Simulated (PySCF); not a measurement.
Gas-phase reaction: In(CH3)3 + C2H4 = InCH3 + C4H10 (n-butane)

Energies from PySCF, thermal terms from the rigid-rotor harmonic-oscillator model, ideal gas at 1 bar. S°(298 K) at PBE0/def2-TZVP differs from the NASA 1993 table for C4H10 (n-butane) (-9 J/mol/K); whether the harmonic model or the table's entry is off was not settled. † marks an energy on the PBE0/def2-TZVP geometry and frequencies; other levels use their own. MP2 and CCSD(T) freeze the core. All species are closed-shell singlets. B3LYP is the form with VWN-RPA correlation. In: scalar-relativistic def2 core potential, no spin-orbit coupling. Methyl groups turn as free rotors in In(CH3)3. InCH3: computed as isolated molecules; such fragments, hydroxides, amides, oligomers or adducts are transient or little studied in the gas. MP2 isn't extrapolated to the basis-set limit; its ΔH°(298 K) is -121.4 kJ in def2-SVP and -94.5 kJ in def2-TZVPP. CCSD(T) isn't extrapolated to the basis-set limit. The harmonic model lacks anharmonicity and excited electronic states, which grow with temperature; levels with a mode under 35 cm⁻¹ are left out. Internal rotation in C4H10 (n-butane) is treated as a harmonic vibration of one conformer, which makes the entropy rough. Soft modes under 120 cm⁻¹ make the harmonic entropy rough for In(CH3)3.

| level | ΔE electronic, kJ | ΔH°(298 K), kJ | ΔS°(298 K), J/K | ΔG°(1800 K), kJ |
|---|---|---|---|---|
| B3LYP/def2-TZVP† | -128 | -108 | -30 | -46 |
| BLYP/def2-TZVP† | -119 | -100 | -30 | -38 |
| CCSD(T)/def2-SVP† | -148 | -129 | -30 | -67 |
| HF/def2-TZVP† | -130 | -110 | -30 | -48 |
| MP2/def2-SVP† | -141 | -121 | -30 | -60 |
| MP2/def2-TZVPP† | -114 | -95 | -30 | -33 |
| PBE/def2-SVP | -155 | -136 | -32 | -70 |
| PBE/def2-TZVP† | -127 | -107 | -30 | -45 |
| PBE0/def2-SVP† | -161 | -141 | -30 | -79 |
| r2SCAN/def2-TZVP† | -119 | -99 | -30 | -37 |
| ωB97X-V/def2-TZVP† | -120 | -100 | -30 | -38 |
ΔH° is lowest at PBE0/def2-SVP† and highest at MP2/def2-TZVPP†. No reference value is set beside these.
